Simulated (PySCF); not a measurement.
Gas-phase reaction: 3 GeH2Cl2 → 2 GeCl3 + GeH3 + 3 H

Method: PySCF energies plus ideal-gas RRHO corrections (1 bar). † marks an energy on the PBE0/def2-TZVP geometry and frequencies; other levels use their own. MP2 freezes the core. 6-31G* has spherical d functions here. Open shells (unrestricted): GeCl3 (multiplicity 2), GeH3 (multiplicity 2), H (multiplicity 2); the rest are closed-shell singlets. B3LYP is the form with VWN-RPA correlation. Ge: all electrons, no relativistic terms. GeCl3, GeH3: computed as isolated molecules; such fragments, hydroxides, amides, oligomers or adducts are transient or little studied in the gas. MP2 isn't extrapolated to the basis-set limit; its ΔH°(298 K) is 975.0 kJ in def2-SVP and 1014.2 kJ in def2-TZVPP. The harmonic model lacks anharmonicity and excited electronic states, which grow with temperature; levels with a mode under 35 cm⁻¹ are left out.

```json
[
 {"level": "B3LYP/6-31G*", "ΔE electronic, kJ": "1035", "ΔH°(298 K), kJ": "981", "ΔS°(298 K), J/K": "346", "ΔG°(1000 K), kJ": "618"},
 {"level": "BLYP/def2-TZVP†", "ΔE electronic, kJ": "1003", "ΔH°(298 K), kJ": "949", "ΔS°(298 K), J/K": "343", "ΔG°(1000 K), kJ": "588"},
 {"level": "HF/def2-TZVP†", "ΔE electronic, kJ": "870", "ΔH°(298 K), kJ": "816", "ΔS°(298 K), J/K": "343", "ΔG°(1000 K), kJ": "455"},
 {"level": "MP2/def2-SVP†", "ΔE electronic, kJ": "1029", "ΔH°(298 K), kJ": "975", "ΔS°(298 K), J/K": "343", "ΔG°(1000 K), kJ": "614"},
 {"level": "PBE/def2-SVP", "ΔE electronic, kJ": "998", "ΔH°(298 K), kJ": "947", "ΔS°(298 K), J/K": "347", "ΔG°(1000 K), kJ": "583"},
 {"level": "PBE/def2-TZVP†", "ΔE electronic, kJ": "1004", "ΔH°(298 K), kJ": "950", "ΔS°(298 K), J/K": "343", "ΔG°(1000 K), kJ": "589"},
 {"level": "PBE0/def2-SVP†", "ΔE electronic, kJ": "1035", "ΔH°(298 K), kJ": "982", "ΔS°(298 K), J/K": "343", "ΔG°(1000 K), kJ": "621"},
 {"level": "r2SCAN/def2-TZVP†", "ΔE electronic, kJ": "1034", "ΔH°(298 K), kJ": "980", "ΔS°(298 K), J/K": "343", "ΔG°(1000 K), kJ": "619"}
]
```
ΔH° is lowest at HF/def2-TZVP† and highest at PBE0/def2-SVP†. No reference value is set beside these.
